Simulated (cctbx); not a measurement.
**Diagnosing a refinement**

Cell a = 8.4010 Å, b = 8.7000 Å, c = 11.4230 Å, α = 69.31°, β = 82.91°, γ = 75.85°; space group P-1 (no. 2).

The data are simulated with cctbx, not measured: Mo Kα, λ = 0.71073 Å, to d = 0.6 Å, 50 % of the full sphere, strongest reflection 40000 counts, noise from counting, a 1.5 % proportional error and a noise floor of 8 counts (s.d.); no absorption.

An anisotropic refinement with weights 1/σ² prints:

```text
Rint 0.012, 157 unique reflections to 2.00 A
cycle     R1     wR2    GooF  max shift (A)
   1  0.0124  0.0283   3.111   0.01402
   3  0.0040  0.0095   1.046   0.00041
final R1 0.0040 wR2 0.0095 GooF 1.046  parameters 135  data/parameter 1.2
atom        x        y        z      Ueq    occ   su(xyz)  su(Uiso or U11)
Ge1    0.04401  0.02973  0.68689   0.0054  1.000  0.00059  0.0056  NPD
Ge2    0.26725  0.77022  0.99725   0.0061  1.000  0.00070  0.0067  NPD
Ge3    0.38934  0.65830  0.70209   0.0057  1.000  0.00057  0.0055  NPD
Ca1    0.92020  0.58450  0.66354   0.0115  1.000  0.00073  0.0072
Ca2    0.59921  0.26720  0.63019   0.0102  1.000  0.00093  0.0071  NPD
Ca3    0.75460  0.75759  0.99745   0.0076  1.000  0.00083  0.0079
S1     0.26900  0.93684  0.57646   0.0091  1.000  0.00122  0.0129  NPD
S2     0.92134  0.30732  0.57684   0.0114  1.000  0.00123  0.0105  NPD
S3     0.82982  0.86726  0.73704   0.0087  1.000  0.00115  0.0131  NPD
S4     0.12522  0.04690  0.86825   0.0179  1.000  0.00133  0.0116  NPD
S5     0.59411  0.13898  0.88480   0.0058  1.000  0.00117  0.0078  NPD
S6     0.89249  0.43270  0.93406   0.0068  1.000  0.00140  0.0094  NPD
S7     0.49794  0.68927  0.87130   0.0025  1.000  0.00094  0.0124  NPD
S8     0.61805  0.60612  0.57095   0.0070  1.000  0.00092  0.0096  NPD
S9     0.25045  0.45375  0.73956   0.0009  1.000  0.00123  0.0092  NPD
difference map: max 0.05 min -0.04 rms 0.01
Q1    0.2145  0.2185  0.5259    2    0.05  2.24 A from S8
Q2    0.1764  0.2768  0.6630    2    0.05  2.25 A from S9
Q3    0.3310  0.0476  0.3600    2    0.04  1.70 A from S3
Q4    0.2400  0.5489  0.1844    2    0.04  1.80 A from S6
Q5    0.2322  0.7248  0.7440    2    0.04  1.40 A from Ge3
Q6    0.3989  0.9794  0.7617    2    0.04  2.37 A from S7
```

Q: Accept it or mend it, and why?

Mend it. The fault: data cut at low resolution. Against the right model at the same level, R1 goes from 0.0186 to 0.0040 and GooF from 0.96 to 1.05 and Ge1, Ge2, Ge3, Ca2, S1, S2, S3, S4, S5, S6, S7, S8 and S9 go non-positive-definite. The atoms are right, but there are too few data for the parameters: R1 flatters and the s.u.s grow. Data per parameter fall from 40.7 to 1.2.

The compound is CaGeS3. The right model at the same level gives:

```text
Rint 0.018, 5499 unique reflections to 0.60 A
cycle     R1     wR2    GooF  max shift (A)
   1  0.0501  0.1065   2.684   0.00187
   2  0.0186  0.0382   0.962   0.00000
final R1 0.0186 wR2 0.0382 GooF 0.962  parameters 135  data/parameter 40.7
atom        x        y        z      Ueq    occ   su(xyz)  su(Uiso or U11)
Ge1    0.04412  0.03018  0.68677   0.0056  1.000  0.00002  0.0001
Ge2    0.26691  0.77039  0.99722   0.0066  1.000  0.00002  0.0001
Ge3    0.39020  0.65861  0.70200   0.0076  1.000  0.00002  0.0001
Ca1    0.92052  0.58382  0.66288   0.0107  1.000  0.00004  0.0001
Ca2    0.59964  0.26699  0.62988   0.0103  1.000  0.00004  0.0001
Ca3    0.75431  0.75863  0.99731   0.0075  1.000  0.00004  0.0001
S1     0.26874  0.93800  0.57680   0.0074  1.000  0.00004  0.0001
S2     0.92024  0.30798  0.57598   0.0140  1.000  0.00006  0.0002
S3     0.83046  0.86743  0.73770   0.0130  1.000  0.00005  0.0002
S4     0.12507  0.04673  0.86758   0.0141  1.000  0.00006  0.0002
S5     0.59399  0.13801  0.88432   0.0067  1.000  0.00004  0.0001
S6     0.89194  0.43282  0.93401   0.0068  1.000  0.00004  0.0001
S7     0.49714  0.68890  0.87143   0.0085  1.000  0.00005  0.0001
S8     0.61828  0.60646  0.57078   0.0097  1.000  0.00005  0.0001
S9     0.25032  0.45353  0.73921   0.0096  1.000  0.00005  0.0001
difference map: max 0.59 min -0.57 rms 0.14
Q1    0.0316  0.1530  0.0904    2    0.60  2.13 A from Ca3
Q2    0.0335  0.3113  0.0171    2    0.60  1.55 A from S6
Q3    0.1209  0.6789  0.1793    2    0.56  1.90 A from S6
Q4    0.4736  0.0466  0.1665    2    0.56  2.10 A from S5
Q5    0.3919  0.6316  0.1329    2    0.55  1.85 A from Ge2
Q6    0.2379  0.4673  0.5072    2    0.55  1.56 A from S8
```

Isotropic U is held between 0.0001 and 1 Å² by the program, and listed peak heights are interpolated, so they can pass the grid's maximum.

This is a model crystal, built by substitution and not relaxed, with assumed displacement parameters.

Wall times of the underlying runs (cctbx, CaGeS3), all on 1 thread of Arm Neoverse V2, shared host:

| run | wall time |
| --- | --- |
| refinement | 0.42 s |
| refinement (altered settings) | 0.49 s |

[Middle refinement cycles are left out of these outputs.]

[Logs are printed without paths, hosts, clocks, repeated set-up lines and the standing remarks that a program may print on its own settings, such as how far it seeks lower states.]
